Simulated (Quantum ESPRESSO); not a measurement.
# Convergence study of the k-point mesh for SiRu (P4mm, 2 atoms in the cell)

```yaml
crystal:
  lattice:
    - [2.90154, 0.00000, 0.00000]
    - [0.00000, 2.90154, 0.00000]
    - [0.00000, 0.00000, 2.90154]
  atoms:
    - { symbol: Si, position: [0.50000, 0.50000, 0.51723] }
    - { symbol: Ru, position: [0.00000, 0.00000, 0.00000] }
```

Computed with LDA (PZ), GBRV 1.5 ultrasoft (LDA) pseudopotentials (plane waves; Quantum ESPRESSO).

Base settings: ecutwfc = 40 Ry; ecutrho = 320 Ry; occupations = smearing; smearing = fermi-dirac; degauss = 0.0073499 Ry; potentials = {Si: si_lda_v1.uspp.F.UPF, Ru: ru_lda_v1.2.uspp.F.UPF}; K_POINTS = automatic 11 11 11 0 0 0; conv_thr = 1e-10 Ry.

Only quantities that move along the ladder and can be compared are tabulated.

The count of work is k-points × plane waves × bands × iterations; it is no time. 

The starting cell comes from a database of computed structures (which also holds hypothetical and non-ambient phases and stackings), without a prior relaxation at this level. Its lattice was rescaled by up to half a per cent. One atom was moved a little off its site on purpose. Spin polarisation is off.

| K_POINTS | free energy less the last step's (meV/atom) | pressure (GPa) | largest difference of a force vector from the last step's (eV/Å) | count of work / last |
|---|---|---|---|---|
| automatic 2 2 2 0 0 0 | 352.84 | 17.19 | 0.103 | 0.0051 |
| automatic 3 3 3 0 0 0 | 64.48 | -3.25 | 0.027 | 0.0060 |
| automatic 4 4 4 0 0 0 | 91.00 | 0.77 | 0.019 | 0.017 |
| automatic 6 6 6 0 0 0 | -7.28 | -1.35 | 0.018 | 0.034 |
| automatic 8 8 8 0 0 0 | -3.58 | -2.54 | 0.012 | 0.063 |
| automatic 10 10 10 0 0 0 | -4.35 | -2.08 | 0.007 | 0.11 |
| automatic 11 11 11 0 0 0 | 2.42 | -2.01 | 0.002 | 0.11 |
| automatic 13 13 13 0 0 0 | -0.81 | -2.08 | 0.004 | 0.17 |
| automatic 16 16 16 0 0 0 | 0.83 | -2.07 | 0.000 | 0.34 |
| automatic 20 20 20 0 0 0 | 0.06 | -2.07 | 0.001 | 0.61 |
| automatic 24 24 24 0 0 0 | 0.00 | -2.10 | 0.000 | 1.0 |

Coarsest K_POINTS that holds the pressure within 0.1 GPa of the last step, with all finer ones: automatic 10 10 10 0 0 0, at 0.11 of the last step's count of work; the step before is off by 0.45 GPa.

Coarsest K_POINTS that holds the free energy within 5 meV/atom of the last step, with all finer ones: automatic 8 8 8 0 0 0, at 0.063 of the last step's count of work; the step before is off by 7.3 meV/atom.

Coarsest K_POINTS that holds the forces within 0.01 eV/Å of the last step, with all finer ones: automatic 10 10 10 0 0 0, at 0.11 of the last step's count of work; the step before is off by 0.012 eV/Å.
